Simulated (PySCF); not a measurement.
Gas-phase reaction: 2 H2BNH2 ⇌ BH2 + 2 NH3 + B

Method: PySCF energies plus ideal-gas RRHO corrections (1 bar). S°(298 K) at PBE0/def2-TZVP differs from the NASA 1993 table for BH2 (+14 J/mol/K); whether the harmonic model or the table's entry is off was not settled. † marks an energy on the PBE0/def2-TZVP geometry and frequencies. CCSD(T) freezes the core. Open shells (unrestricted): BH2 (multiplicity 2), B (multiplicity 2, electronic degeneracy 6); the rest are closed-shell singlets. Spin-orbit splitting is ignored; it lowers the true energy and changes the entropy of B. H2BNH2: computed as isolated molecules; such fragments, hydroxides, amides, oligomers or adducts are transient or little studied in the gas. CCSD(T) isn't extrapolated to the basis-set limit; its ΔH°(298 K) is 986.9 kJ in def2-SVP and 951.7 kJ in def2-TZVPP. The harmonic model lacks anharmonicity and excited electronic states, which grow with temperature; levels with a mode under 35 cm⁻¹ are left out.

| level | ΔE electronic, kJ | ΔH°(298 K), kJ | ΔS°(298 K), J/K | ΔG°(600 K), kJ |
|---|---|---|---|---|
| BLYP/def2-TZVP† | 992 | 973 | 276 | 805 |
| CCSD(T)/def2-SVP† | 1006 | 987 | 276 | 819 |
| M06-2X/def2-TZVP† | 1021 | 1002 | 276 | 834 |
| PBE/def2-TZVP† | 1024 | 1005 | 276 | 837 |
| PBE0/def2-SVP† | 1061 | 1041 | 276 | 873 |
| ωB97M-V/def2-TZVP† | 1022 | 1003 | 276 | 835 |
ΔH° is lowest at BLYP/def2-TZVP† and highest at PBE0/def2-SVP†. No reference value is set beside these.
